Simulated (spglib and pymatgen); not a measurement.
**Ca₂Se₃O₈: a form to analyse**

Given:

```
CELL_PARAMETERS angstrom
      5.52448     0.00000     0.00000
     -1.03431     8.17452     0.00000
     -0.91214    -0.51546     8.66443
ATOMIC_POSITIONS crystal
  Ca 0.29180 0.16060 0.96130
  Ca 0.70820 0.83940 0.03870
  Ca 0.24210 0.95580 0.34740
  Ca 0.75790 0.04420 0.65260
  Se 0.82340 0.19160 0.23890
  Se 0.17660 0.80840 0.76110
  Se 0.22630 0.55630 0.18310
  Se 0.77370 0.44370 0.81690
  Se 0.27430 0.32380 0.57770
  Se 0.72570 0.67620 0.42230
  O  0.54850 0.81440 0.47940
  O  0.45150 0.18560 0.52060
  O  0.86790 0.76600 0.28060
  O  0.13210 0.23400 0.71940
  O  0.49510 0.47840 0.68780
  O  0.50490 0.52160 0.31220
  O  0.68250 0.25360 0.86940
  O  0.31750 0.74640 0.13060
  O  0.74810 0.57260 0.96300
  O  0.25190 0.42740 0.03700
  O  0.08730 0.87110 0.58380
  O  0.91270 0.12890 0.41620
  O  0.45230 0.92640 0.82090
  O  0.54770 0.07360 0.17910
  O  0.99100 0.91720 0.86040
  O  0.00900 0.08280 0.13960
```

### Question
Determine the space group and list the independent atoms.

### Answer
Triclinic, point group -1, Pearson symbol aP26; the primitive cell holds 26 atoms. Sites, in one of the equivalent choices of origin:

Space group P-1 (No. 2); a = 5.5245 Å, b = 8.2397 Å, c = 8.7276 Å, α = 92.61°, β = 96.00°, γ = 97.21°

```csv
atom,site,symmetry,x,y,z
Ca,2i,1,0.2918,0.1606,0.9613
Ca,2i,1,0.7579,0.0442,0.6526
Se,2i,1,0.8234,0.1916,0.2389
Se,2i,1,0.2263,0.5563,0.1831
Se,2i,1,0.2743,0.3238,0.5777
O,2i,1,0.4515,0.1856,0.5206
O,2i,1,0.1321,0.2340,0.7194
O,2i,1,0.5049,0.5216,0.3122
O,2i,1,0.3175,0.7464,0.1306
O,2i,1,0.2519,0.4274,0.0370
O,2i,1,0.9127,0.1289,0.4162
O,2i,1,0.5477,0.0736,0.1791
O,2i,1,0.0090,0.0828,0.1396
```

The structure is the DFT-relaxed one (GGA, GGA+U or r2SCAN) of Materials Project entry mp-28535. Worked out with spglib and pymatgen to 0.01 Å.
